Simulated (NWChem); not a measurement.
Species: C$_{3}$H$_{4}$ClF; SMILES C(=C(/C)F)/Cl

Program: NWChem. Pople sets run with spherical d functions. Level Hartree-Fock/6-31G*: optimisations from one semi-empirical or force-field start; each run changes one setting, and all end within 0.3 mHa of each other.

```csv
setting,optimisation steps
"redundant internal coordinates, default thresholds",4
tight thresholds,7
no line search,4
symmetry off,4
```
